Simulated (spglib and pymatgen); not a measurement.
**LaGaPt: one structure**

Given:

```
LaGaPt
1.0
    7.29246     0.00000     0.00000
    0.00000     4.55977     0.00000
    0.00000     0.00000     7.79045
La Ga Pt
4 4 4
Direct
  0.02575   0.25000   0.30566
  0.97425   0.75000   0.69434
  0.47425   0.75000   0.80566
  0.52575   0.25000   0.19434
  0.16277   0.25000   0.92489
  0.83723   0.75000   0.07511
  0.33723   0.75000   0.42489
  0.66277   0.25000   0.57511
  0.28526   0.25000   0.60038
  0.71474   0.75000   0.39962
  0.21474   0.75000   0.10038
  0.78526   0.25000   0.89962
```

Question: What is the symmetry of this crystal? Give space group, standard cell and sites.

Answer: Orthorhombic, point group mmm, Pearson symbol oP12; the primitive cell holds 12 atoms. Sites, in one of the equivalent choices of origin:

Space group Pnma (No. 62); a = 7.292 Å, b = 4.560 Å, c = 7.790 Å, α = β = γ = 90.00°

| atom | site | symmetry | x | y | z |
|---|---|---|---|---|---|
| La | 4c | .m. | 0.0257 | 0.2500 | 0.3057 |
| Ga | 4c | .m. | 0.1628 | 0.2500 | 0.9249 |
| Pt | 4c | .m. | 0.2147 | 0.7500 | 0.1004 |

Structure: Materials Project mp-1095587, relaxed with DFT. (spglib and pymatgen; tolerance 0.01 Å.)
